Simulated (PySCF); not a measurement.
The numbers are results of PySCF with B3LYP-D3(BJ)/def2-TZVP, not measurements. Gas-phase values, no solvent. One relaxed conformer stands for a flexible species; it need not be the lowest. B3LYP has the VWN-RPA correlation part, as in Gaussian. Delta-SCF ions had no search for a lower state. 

Reference species (SMILES): `S` (neutral, multiplicity 1).

```
Quantity                                   Value
--------------------------------------  --------
HOMO                                    -7.23 eV
vertical ionisation energy (Delta-SCF)  10.41 eV
HOMO–LUMO gap                            7.52 eV
```

Changed species: `O=C(O)S` (S–C–O–H torsion 180°, O–C–S–H torsion 0°) (X = carboxy; the reference has X = H).

Q: Give the shifts of the HOMO, vertical ionisation energy (Delta-SCF) and HOMO–LUMO gap.

A: the HOMO decreases by 0.62 eV, to -7.85 eV; the vertical ionisation energy (Delta-SCF) rises by 0.17 eV, to 10.58 eV; the HOMO–LUMO gap stays essentially unchanged.
